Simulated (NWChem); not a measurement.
System: CH4O4Si; SMILES O=CO[SiH](O)O

```xyz
10

O     -0.4863     2.1341    -0.2945
C      0.6559     1.7584    -0.0759
O      1.0365     0.5149     0.2169
Si    -0.0331    -0.8611     0.3978
O     -1.5522    -0.3435     0.0086
O      0.5153    -2.0838    -0.5744
H      1.5334     2.4528    -0.1019
H      0.1807    -1.3256     1.7900
H     -1.5330     0.6376    -0.1467
H      0.2411    -2.0339    -1.5075
```
Atoms are numbered in this order, from 1.

All runs: NWChem. Pople sets run with spherical d functions. Medium grid unless said otherwise, to which SCAN and Minnesota functionals are sensitive. Coordinates come from a PBE-D3(BJ)/def2-SVP optimisation.

Among these, which level gives the highest value of “orbital gap (eV)”?
A. M05-2X/6-31G*
B. LC-BLYP (range parameter 0.33 per bohr)/6-31G*
C. PBE0/6-31G*
D. MN15/6-31G*

B, LC-BLYP (range parameter 0.33 per bohr)/6-31G*. Values: PBE0/6-31G* 8.25; MN15/6-31G* 9.81; M05-2X/6-31G* 11.19; LC-BLYP (range parameter 0.33 per bohr)/6-31G* 12.71
